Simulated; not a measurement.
This concerns the energy of one form of LaMoN3 over another. The value is E(A) − E(B), in meV per atom.

A: LaMoN3 (cubic perovskite, Pm-3m), 5 atoms in the cell; this is a structure built by hand that this text hasn't matched to a measured one; metallic (partly filled levels) with PBE; spin state with PBE: run without spin, k-point mesh 8×8×8 on the run's own vectors.
```
LaMoN3
1.0
    4.00113     0.00000     0.00000
    0.00000     4.00113     0.00000
    0.00000     0.00000     4.00113
La Mo N
1 1 3
Direct
  0.00000   0.00000   0.00000
  0.50000   0.50000   0.50000
  0.50000   0.50000   0.00000
  0.50000   0.00000   0.50000
  0.00000   0.50000   0.50000
```

B: LaMoN3 (R3c), 10 atoms in the cell; this is a cell whose start was taken from, or built on, an entry of a structure database, and that this text hasn't matched to a measured one; spin state with PBE: run without spin, k-point mesh 8×8×8 on the run's own vectors.
```xyz
10
Lattice="-2.8565 4.9476 0.0000 -5.7130 0.0000 0.0000 -2.8565 1.6492 4.6834" Properties=species:S:1:pos:R:3 pbc="T T T"
La    -8.5695     4.9476     3.6522
La    -2.8565     1.6492     1.3105
Mo    -5.7130     3.2984     2.5073
Mo    -8.5695     4.9476     0.1655
N     -5.3969     1.6431     0.9833
N     -7.3046     3.8523     0.9833
N     -4.4375     4.3999     0.9833
N     -4.1320     2.7507     3.3250
N     -6.0292     4.9415     3.3250
N     -6.9779     2.2031     3.3250
```

Plane-wave PAW calculations with the program, its default PAW set, cutoff 420 eV. The structures are at rest with PBE; other levels are single points on them. Neutral cells; Fermi-Dirac smearing of at most 0.05 eV in the solids, energies taken to zero width. The lattices are those relaxed with PBE, so at other levels the solids can be strained. The PAW files were made for PBE and serve at the other functionals too. Space groups of crystals are read within 0.01 Å. Static lattices, no vibrational contributions. Cells are local rest points, mostly with their start's symmetry. Spin-orbit coupling is left out. The d electrons get no Hubbard U. No phonons were computed, so the higher form may be unstable once its symmetry is let go.

**Question.** What is the computed value (PBEsol)?

**Answer.** 62 meV/atom for A less B, so LaMoN3 (R3c) (B) lies lower.
